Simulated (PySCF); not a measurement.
Gas-phase reaction: 3 N2H2 + 4 C4H10 (isobutane) = 5 (CH3)3N + HCN

Computed with PySCF and rigid-rotor harmonic-oscillator thermochemistry at 1 bar. † marks an energy on the PBE0/def2-TZVP geometry and frequencies; other levels use their own. MP2 and CCSD(T) freeze the core. 6-31G* has spherical d functions here. All species are closed-shell singlets. B3LYP is the form with VWN-RPA correlation. MP2 isn't extrapolated to the basis-set limit; its ΔH°(298 K) is -78.5 kJ in def2-SVP and -94.5 kJ in def2-TZVPP. CCSD(T) isn't extrapolated to the basis-set limit. The harmonic model lacks anharmonicity and excited electronic states, which grow with temperature; levels with a mode under 35 cm⁻¹ are left out. Internal rotation in C4H10 (isobutane), (CH3)3N is treated as a harmonic vibration of one conformer, which makes the entropy rough.

ΔH° and ΔS° at 298 K: B3LYP/6-31G* -118 kJ, -187 J/K; B3LYP/def2-TZVP† -70 kJ, -185 J/K; CCSD(T)/def2-SVP† -45 kJ, -185 J/K; M06-2X/def2-TZVP† -122 kJ, -185 J/K; MP2/def2-SVP† -79 kJ, -185 J/K; PBE/def2-SVP -95 kJ, -182 J/K.

With the heat capacities included, give log10 K (1 bar) at 500, 800, 1600, 2000, 2500 K from B3LYP/6-31G*, B3LYP/def2-TZVP†, CCSD(T)/def2-SVP†, M06-2X/def2-TZVP†, MP2/def2-SVP†, PBE/def2-SVP.


```csv
T (K),B3LYP/6-31G*,B3LYP/def2-TZVP†,CCSD(T)/def2-SVP†,M06-2X/def2-TZVP†,MP2/def2-SVP†,PBE/def2-SVP
500,2.5,-2.4,-5.0,3.1,-1.5,0.4
800,-2.1,-5.1,-6.7,-1.7,-4.5,-3.3
1600,-5.6,-7.1,-7.9,-5.4,-6.8,-6.1
2000,-6.3,-7.4,-8.0,-6.0,-7.2,-6.6
2500,-6.7,-7.6,-8.1,-6.5,-7.4,-6.9
```
